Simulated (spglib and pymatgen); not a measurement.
## Sm(Al$_{2}$Fe)$_{4}$ in I4/mmm

Space group I4/mmm (No. 139); a = 8.766 Å, b = 8.766 Å, c = 5.061 Å, α = 90.00°, β = 90.00°, γ = 90.00°

```json
[
 {"atom": "Sm", "site": "2a", "symmetry": "4/mmm", "x": "0.0000", "y": "0.0000", "z": "0.0000"},
 {"atom": "Al", "site": "8i", "symmetry": "m2m.", "x": "0.0000", "y": "0.3411", "z": "0.0000"},
 {"atom": "Al", "site": "8j", "symmetry": "m2m.", "x": "0.0000", "y": "0.2224", "z": "0.5000"},
 {"atom": "Fe", "site": "8f", "symmetry": "..2/m", "x": "0.2500", "y": "0.2500", "z": "0.2500"}
]
```

### Question
Generate every atomic position in the conventional cell.

### Answer
26 atoms, in fractional coordinates:

```csv
atom,x,y,z
Sm,0.0000,0.0000,0.0000
Sm,0.5000,0.5000,0.5000
Al,0.0000,0.3411,0.0000
Al,0.0000,0.6589,0.0000
Al,0.1589,0.5000,0.5000
Al,0.3411,0.0000,0.0000
Al,0.5000,0.1589,0.5000
Al,0.5000,0.8411,0.5000
Al,0.6589,0.0000,0.0000
Al,0.8411,0.5000,0.5000
Al,0.0000,0.2224,0.5000
Al,0.0000,0.7776,0.5000
Al,0.2224,0.0000,0.5000
Al,0.2776,0.5000,0.0000
Al,0.5000,0.2776,0.0000
Al,0.5000,0.7224,0.0000
Al,0.7224,0.5000,0.0000
Al,0.7776,0.0000,0.5000
Fe,0.2500,0.2500,0.2500
Fe,0.2500,0.2500,0.7500
Fe,0.2500,0.7500,0.2500
Fe,0.2500,0.7500,0.7500
Fe,0.7500,0.2500,0.2500
Fe,0.7500,0.2500,0.7500
Fe,0.7500,0.7500,0.2500
Fe,0.7500,0.7500,0.7500
```

The structure is the DFT-relaxed one (GGA, GGA+U or r2SCAN) of Materials Project entry mp-1104984. (spglib and pymatgen; tolerance 0.01 Å.)
